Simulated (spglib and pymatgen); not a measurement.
```cif
data_Ni16Pd8Se16
_chemical_formula_sum 'Ni16 Pd8 Se16'
_space_group_name_H-M_alt 'I4/mmm'
_space_group_IT_number 139
_space_group_name_Hall '-I 4 2'
_cell_length_a 10.59817
_cell_length_b 10.59817
_cell_length_c 5.64996
_cell_angle_alpha 90.000
_cell_angle_beta 90.000
_cell_angle_gamma 90.000
loop_
_atom_site_label
_atom_site_type_symbol
_atom_site_symmetry_multiplicity
_atom_site_Wyckoff_symbol
_atom_site_fract_x
_atom_site_fract_y
_atom_site_fract_z
_atom_site_occupancy
Ni1 Ni 16 k 0.15428 0.34572 0.25000 1
Pd1 Pd 2 b 0.00000 0.00000 0.50000 1
Pd2 Pd 2 a 0.00000 0.00000 0.00000 1
Pd3 Pd 4 c 0.00000 0.50000 0.00000 1
Se1 Se 8 j 0.00000 0.24500 0.50000 1
Se2 Se 8 h 0.16890 0.16890 0.00000 1
```

Q: How many optical modes are there at Γ, of which symmetry, and which show in IR and Raman spectra?

A: Point group 4/mmm, 20 atoms in the primitive cell, 60 modes. Γ = 3A1g + 4A2g + 4B1g + 3B2g + 5Eg + A1u + 7A2u + 3B1u + 3B2u + 11Eu. Acoustic: A2u + Eu. IR active: 6A2u + 10Eu. Raman active: 3A1g + 4B1g + 3B2g + 5Eg. Silent: 4A2g + A1u + 3B1u + 3B2u. (Labels as in phonopy's character tables, standard setting.)

Q: Which tensor components does the point group allow?

A: 
- Point group = 4/mmm
- Centre of inversion = yes
- Chiral (Sohncke) group = no
- Spontaneous polarisation = forbidden
- Dielectric tensor = 2 independent; non-zero ε11, ε22, ε33
- Piezoelectric tensor = all zero
- Elastic tensor = 6 independent; non-zero C11, C12, C13, C22, C23, C33, C44, C55, C66

(Cartesian frame: a along x, b in the xy plane; Voigt indices.)

The structure is the DFT-relaxed one (GGA, GGA+U or r2SCAN) of Materials Project entry mp-569983. (spglib and pymatgen; tolerance 0.01 Å.)
